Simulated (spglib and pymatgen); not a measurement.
Film: Mn3Co, P6₃/mmc (No. 194), a = b = 4.9743 Å, c = 3.9533 Å, α = β = 90.00°, γ = 120.00°.

Substrate: Pt, Fm-3m (No. 225), a = b = c = 3.9432 Å, α = β = γ = 90.00°; face (110).

Find a small coincidence cell for low-index faces of Mn3Co on Pt (110), and its misfit.

Several could match; the one computed here: lattice matching after Zur and McGill, cells up to 250 Å², about 3 % in length and 1 % in angle, strain as put on the film; geometry alone, chemistry at the interface ignored.

```
film face  film meshes  substrate meshes  area (Å²)  side 1 (Å)  side 2 (Å)  angle (°)  strain 1 (%)  strain 2 (%)
---------  -----------  ----------------  ---------  ----------  ----------  ---------  ------------  ------------
(001)                8                15      164.9        4.83       34.15       90.0          -2.9          -0.9
(100)                4                 7       77.0        3.94       19.52       90.0          -0.3          -1.9
(110)                1                 3       33.0        3.94        8.36       90.0          -0.3          -2.9
(101)                6                15      164.9        4.83       34.15       90.0          -2.9          -2.7
```

Pt: Structure: Materials Project mp-126, relaxed with DFT.

Structure: Materials Project mp-1185970, relaxed with DFT. (spglib and pymatgen; tolerance 0.01 Å.)
